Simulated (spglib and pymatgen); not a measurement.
AgPbBrO in P4/nmm

Space group P4/nmm, origin choice 1 (No. 129); a = b = 4.027 Å, c = 14.242 Å, α = β = γ = 90.00°

```
atom  site  symmetry       x       y       z
----  ----  --------  ------  ------  ------
Ag      2c       4mm  0.5000  0.0000  0.4078
Pb      2c       4mm  0.0000  0.5000  0.0847
Br      2c       4mm  0.0000  0.5000  0.3858
O       2a      -4m2  0.0000  0.0000  0.0000
```

Generate every atomic position in the conventional cell.

8 atoms, in fractional coordinates:

```tsv
atom	x	y	z
Ag	0.0000	0.5000	0.5922
Ag	0.5000	0.0000	0.4078
Pb	0.0000	0.5000	0.0847
Pb	0.5000	0.0000	0.9153
Br	0.0000	0.5000	0.3858
Br	0.5000	0.0000	0.6142
O	0.0000	0.0000	0.0000
O	0.5000	0.5000	0.0000
```

Structure: Materials Project mp-559470, relaxed with DFT. (spglib and pymatgen; tolerance 0.01 Å.)
